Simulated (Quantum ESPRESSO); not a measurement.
## Habitual settings against a tight run: GeSb (Fm-3m, 2 atoms in the cell)

Self-consistent single point.

```xyz
2
Lattice="0.0000 2.9135 2.9135 2.9135 0.0000 2.9135 2.9135 2.9135 0.0000" Properties=species:S:1:pos:R:3 pbc="T T T"
Ge     0.0000     0.0000     0.0000
Sb     2.9135     2.9135     2.9135
```

Level of theory: PBEsol, PSlibrary PAW (PBE) pseudopotentials (plane waves; Quantum ESPRESSO 7.5).

Base settings: ecutwfc = 30 Ry; ecutrho = 180 Ry; occupations = smearing; smearing = marzari-vanderbilt; degauss = 0.0099958 Ry; input_dft = pbesol; potentials = {Ge: Ge.pbe-n-kjpaw_psl.1.0.0.UPF, Sb: Sb.pbe-n-kjpaw_psl.1.0.0.UPF}; K_POINTS = automatic 10 10 10 0 0 0; conv_thr = 1e-10 Ry; mixing_beta = 0.4.

Tight run (finer mesh or higher cutoff; not a proven limit): ecutwfc: 30 Ry → 42 Ry; ecutrho: 180 Ry → 252 Ry; conv_thr: 1e-10 Ry → 7.3e-11 Ry; K_POINTS: automatic 10 10 10 0 0 0 → automatic 14 14 14 0 0 0. It gave Fermi level (on the code's own zero) 6.57 eV; pressure -3.19 GPa.

Quick runs, as changes from the base:
- A: the base itself
- B: ecutwfc: 30 Ry → 18 Ry; ecutrho: 180 Ry → 108 Ry; K_POINTS: automatic 10 10 10 0 0 0 → automatic 3 3 3 0 0 0
- C: ecutwfc: 30 Ry → 24 Ry; ecutrho: 180 Ry → 144 Ry; K_POINTS: automatic 10 10 10 0 0 0 → automatic 2 2 2 1 1 1
- D: degauss: 0.0099958 Ry → 0.036749 Ry; input_dft: pbesol → default; conv_thr: 1e-10 Ry → 7.3e-06 Ry; pseudopotentials: {Ge: Ge.pbe-n-kjpaw_psl.1.0.0.UPF, Sb: Sb.pbe-n-kjpaw_psl.1.0.0.UPF} → {Ge: Ge.pz-n-kjpaw_psl.1.0.0.UPF, Sb: Sb.pz-n-kjpaw_psl.1.0.0.UPF}; K_POINTS: automatic 10 10 10 0 0 0 → automatic 4 4 4 0 0 0 [LDA (PZ)]
- E: ecutwfc: 30 Ry → 24 Ry; ecutrho: 180 Ry → 144 Ry; smearing: marzari-vanderbilt → fermi-dirac; degauss: 0.0099958 Ry → 0.036749 Ry; K_POINTS: automatic 10 10 10 0 0 0 → automatic 6 6 6 0 0 0
- F: ecutwfc: 30 Ry → 15 Ry; ecutrho: 180 Ry → 90 Ry; smearing: marzari-vanderbilt → methfessel-paxton; degauss: 0.0099958 Ry → 0.0147 Ry; conv_thr: 1e-10 Ry → 7.3e-05 Ry; K_POINTS: automatic 10 10 10 0 0 0 → automatic 4 4 4 0 0 0

Energies are extrapolated to zero smearing width, which holds to low order in the width alone (under cold and Methfessel-Paxton smearing the free energy itself is taken).

Dashes: energy of D, another energy zero.

† marks runs with another functional, U, potentials or spin treatment: their distance from the tight run is not a convergence error alone.

The count of work is k-points × plane waves × bands × iterations; it is no time. 

The starting cell comes from a database of computed structures (which also holds hypothetical and non-ambient phases and stackings), without a prior relaxation at this level. In the base run, with a pressure of about -3 GPa the cell is away from its equilibrium volume at this level.

```csv
run,energy less tight (meV/atom),pressure less tight (GPa),count of work / tight
A,0.5,0.04,0.27
B,106.9,0.95,0.012
C,-183.2,-0.88,0.010
D†,–,-2.05,0.023
E,-0.4,1.44,0.067
F,45.8,-0.39,0.0085
```

Among the runs at the tight run's level, the energy misses run from 0.4 to 183.2 meV/atom.
